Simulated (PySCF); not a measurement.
C2H4F2Si, SMILES F/C=C\[SiH2]F.

The structure is a stationary point at TPSSh-D3(BJ)/def2-SVP. The structure was generated by enumeration; whether it is a known compound was not checked. Other conformers were not sampled.

Method: PySCF with TDA-PBE0/def2-SVPD.

Vertical excitations. Isolated molecule, no solvent.

```
state  energy (eV)  λ (nm)      f                                                main pairs
-----  -----------  ------  -----  --------------------------------------------------------
S1            6.79     183  0.005                                          HOMO→LUMO+1 97 %
S2            7.26     171  0.380                                            HOMO→LUMO 83 %
S3            7.33     169  0.004                                          HOMO−1→LUMO 95 %
S4            7.54     164  0.006                                          HOMO→LUMO+2 96 %
S5            8.05     154  0.009                                          HOMO→LUMO+3 93 %
S6            8.12     153  0.084                      HOMO−2→LUMO 78 %, HOMO−1→LUMO+1 13 %
S7            8.32     149  0.005                      HOMO→LUMO+4 68 %, HOMO−2→LUMO+1 28 %
S8            8.42     147  0.014                    HOMO−1→LUMO+1 68 %, HOMO−2→LUMO+1 14 %
S9            8.43     147  0.020  HOMO−2→LUMO+1 54 %, HOMO→LUMO+4 23 %, HOMO−1→LUMO+1 16 %
S10           8.66     143  0.000                                          HOMO−3→LUMO 96 %
T1            4.11     301      0                                            HOMO→LUMO 94 %
T2            6.61     188      0                                          HOMO→LUMO+1 85 %
T3            6.71     185      0                                          HOMO−1→LUMO 86 %
T4            7.33     169      0                                          HOMO→LUMO+2 90 %
```
Triplets are in the Tamm–Dancoff approximation.
